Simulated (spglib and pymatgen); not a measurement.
Film: RbSm2CuS4, Cmcm (No. 63), a = 4.0529 Å, b = 14.0165 Å, c = 13.9704 Å, α = β = γ = 90.00°.

Substrate: Pt, Fm-3m (No. 225), a = b = c = 3.9432 Å, α = β = γ = 90.00°; face (110).

Task: Find a small coincidence cell for low-index faces of RbSm2CuS4 on Pt (110), and its misfit.

Result: This is not unique; one that fits is lattice matching after Zur and McGill, cells up to 250 Å², about 3 % in length and 1 % in angle, strain as put on the film; geometry alone, chemistry at the interface ignored.

```csv
film face,film meshes,substrate meshes,area (Å²),side 1 (Å),side 2 (Å),angle (°),strain 1 (%),strain 2 (%)
(100),none,–,–,–,–,–,–,–
(010),1,5,55.0,3.94,13.94,90.0,-2.7,-0.2
(001),2,5,55.0,3.94,13.94,90.0,-2.7,-0.5
(110),2,18,197.9,13.66,14.49,90.0,-2.2,-0.7
```

Pt: Coordinates from mp-126 of the Materials Project (computed, not measured).

Structure: Materials Project mp-10835, relaxed with DFT. By spglib and pymatgen, symprec 0.01 Å.
